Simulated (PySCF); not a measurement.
Gas-phase reaction: InF + 2 HF ⇌ InF₃ + H₂

Computed with PySCF and rigid-rotor harmonic-oscillator thermochemistry at 1 bar. † marks an energy on the PBE0/def2-TZVP geometry and frequencies. MP2 freezes the core. All species are closed-shell singlets. In: scalar-relativistic def2 core potential, no spin-orbit coupling. MP2 isn't extrapolated to the basis-set limit.

MP2/def2-TZVPP† gives ΔH°(298 K) = 32 kJ.

Task: What do M06-2X/def2-TZVP†, ωB97X-V/def2-TZVP†, BLYP/def2-TZVP† give?

Result: M06-2X/def2-TZVP†: 0 kJ; ωB97X-V/def2-TZVP†: -12 kJ; BLYP/def2-TZVP†: 27 kJ. For scale, ΔH°(298 K) is 32 kJ at this level, 4 kJ at ωB97M-V/def2-TZVP†, and runs from -27 to 58 kJ over the 18 levels computed.
